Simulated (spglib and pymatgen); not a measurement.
# K₂PbO₃: one structure

```cif
data_K8O12Pb4
_chemical_formula_sum 'K8 Pb4 O12'
_space_group_name_H-M_alt 'Pnma'
_space_group_IT_number 62
_space_group_name_Hall '-P 2ac 2n'
_cell_length_a 6.02354
_cell_length_b 10.57764
_cell_length_c 6.96997
_cell_angle_alpha 90.000
_cell_angle_beta 90.000
_cell_angle_gamma 90.000
loop_
_atom_site_label
_atom_site_type_symbol
_atom_site_symmetry_multiplicity
_atom_site_Wyckoff_symbol
_atom_site_fract_x
_atom_site_fract_y
_atom_site_fract_z
_atom_site_occupancy
K1 K 8 d 0.23154 0.08581 0.61200 1
Pb1 Pb 4 c 0.26777 0.25000 0.15086 1
O1 O 8 d 0.00528 0.11542 0.21843 1
O2 O 4 c 0.12597 0.75000 0.37382 1
```

Question: With the formal charges K +1, Pb +4, O -2, give the electrostatic site potentials and the Ewald energy per formula unit.

Answer: Ewald energy -150.01 eV per K2PbO3 (-14474 kJ/mol). Potentials: K (8d) -11.22 V, Pb (4c) -36.48 V, O (8d) 23.00 V, O (4c) 19.84 V (zero of potential: the cell average). This is the point-charge term alone, without repulsion, polarisation or covalency.

Coordinates from mp-504935 of the Materials Project (computed, not measured). (spglib and pymatgen; tolerance 0.01 Å.)
